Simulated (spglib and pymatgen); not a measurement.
# K2TaNbO6: one structure

Space group P4/mmm (No. 123); a = b = 4.051 Å, c = 8.100 Å, α = β = γ = 90.00°

```csv
atom,site,symmetry,x,y,z
K,2h,4mm,0.5000,0.5000,0.2512
Ta,1a,4/mmm,0.0000,0.0000,0.0000
Nb,1b,4/mmm,0.0000,0.0000,0.5000
O,2g,4mm,0.0000,0.0000,0.2480
O,2f,mmm.,0.0000,0.5000,0.0000
O,2e,mmm.,0.0000,0.5000,0.5000
```

Q: Which reflections appear in the electron diffraction pattern down [112]?

A: one of each Friedel pair, out to 0.74 1/Å (kinematic intensities, thin crystal, no double diffraction; above 0.5 % of the strongest):

```csv
hkl,g (1/Å),d (Å),I (%)
1 -1 0,0.349,2.865,100
1 1 -1,0.370,2.701,0.9
2 0 -1,0.509,1.965,0.6
0 2 -1,0.509,1.965,0.6
2 -2 0,0.698,1.432,86
2 2 -2,0.740,1.350,8.7
```

Structure: Materials Project mp-1207110, relaxed with DFT. By spglib and pymatgen, symprec 0.01 Å.
